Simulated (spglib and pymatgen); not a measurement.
Space group Pmc2₁ (No. 26); a = 3.011 Å, b = 5.953 Å, c = 5.310 Å, α = 90.00°, β = 90.00°, γ = 90.00°

| atom | site | symmetry | x | y | z |
|---|---|---|---|---|---|
| Mn | 2a | m.. | 0.0000 | 0.4417 | 0.0065 |
| Cr | 2b | m.. | 0.5000 | 0.0508 | 0.9957 |
| P | 2b | m.. | 0.5000 | 0.3180 | 0.3129 |
| P | 2a | m.. | 0.0000 | 0.1932 | 0.6849 |

Question: Decompose the zone-centre vibrations into irreducible representations and say which are IR or Raman active.

Answer: Point group mm2, 8 atoms in the primitive cell, 24 modes. Γ = 8A1 + 4A2 + 4B1 + 8B2. Acoustic: A1 + B1 + B2. IR active: 7A1 + 3B1 + 7B2. Raman active: 7A1 + 4A2 + 3B1 + 7B2. Silent: none. (Labels as in phonopy's character tables, standard setting.)

Question: Can this crystal be polar, piezoelectric or chiral, and how many independent tensor components has it?

Answer: Point group: mm2
Centre of inversion: no
Chiral (Sohncke) group: no
Spontaneous polarisation: allowed, components z
Dielectric tensor: 3 independent; non-zero ε11, ε22, ε33
Piezoelectric tensor: 5 independent; non-zero d15, d24, d31, d32, d33
Elastic tensor: 9 independent; non-zero C11, C12, C13, C22, C23, C33, C44, C55, C66

(Cartesian frame: a along x, b in the xy plane; Voigt indices.)

Coordinates from mp-1221673 of the Materials Project (computed, not measured). Analysis: spglib and pymatgen, 0.01 Å.
